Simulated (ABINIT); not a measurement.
ABINIT 10.0.3, DFT, PBE, plane waves, JTH v2.0 PBE PAW: B13C2 (from the phase in space group 166, mp-576) (B13C2), 15 atoms. Basis and mesh were picked for this test and aren't claimed converged.

```yaml
cell: 5.18, 5.18, 5.18 Å; 66, 66, 66°
task: scf
ecut: 15 Ha
pawecutdg: 30 Ha
nband: 32
k mesh (ngkpt): 4×4×4
shiftk: 0×0×0
nstep: 100
tolvrs: 1e-09
occopt: 7
tsmear: 0.002 Ha
prtwf: 0
prtden: 0
paral_kgb: 1
ranks over k-points and spins (np_spkpt): 2
ranks over bands (npband): 1
ranks over FFT planes (npfft): 1
bands a rank in one block (bandpp): 32
wfoptalg: 114
nline: 4 (default)
kptopt: 1 (default)
k-points after symmetry: 13
bands: 32
symmetry_operations: 12
```

Settings of this run: diemac = 12, diemix = 0.2, iscf = 17, iprcel = 0, npulayit = 7, dielng = 1.07748; 2 ranks.

```tsv
iteration	deltaE (Ha)	residm	nres2
1	-4.894E+01	2.409E-04	3.327E+01
2	8.670E-02	7.593E-06	1.926E+01
3	1.085E-01	5.877E-05	2.055E+00
4	9.535E-03	1.892E-05	1.516E-01
5	-1.701E-05	1.297E-05	5.682E-02
6	-3.975E-04	1.134E-05	1.887E-03
7	-1.103E-05	6.194E-06	3.609E-04
8	-2.749E-06	3.399E-06	3.376E-05
9	-4.919E-07	1.908E-06	2.777E-06
10	2.513E-08	1.962E-06	1.717E-06
11	-4.110E-08	4.466E-07	3.389E-07
12	-1.135E-08	4.106E-07	2.138E-07
13	-3.511E-09	1.689E-07	1.093E-07
14	-2.727E-09	2.015E-07	6.958E-08
15	-1.806E-09	3.073E-08	4.481E-08
16	-1.285E-09	4.599E-08	2.883E-08
17	-1.283E-09	9.414E-09	1.819E-08
18	-4.868E-10	9.358E-09	1.165E-08
19	-4.672E-10	2.584E-09	7.478E-09
20	-2.288E-10	2.426E-09	4.808E-09
21	-1.491E-10	1.056E-09	3.067E-09
22	-1.047E-10	1.186E-09	1.972E-09
23	-9.422E-11	2.841E-10	1.264E-09
24	-5.240E-11	2.757E-10	8.136E-10
```

It converged after 24 SCF iterations.

**Question.** Which change of one setting makes this cycle converge in far fewer steps?

**Answer.** This is not unique; one that fits is diemix = 0.7 (default) (10 SCF iterations) or diemix = 1 (10 SCF iterations), all else kept. The first change moves the result by: energy under 0.001 meV/atom, forces (largest component) 0.0040 meV/Å, pressure under 0.001 GPa. Counts are of single runs.
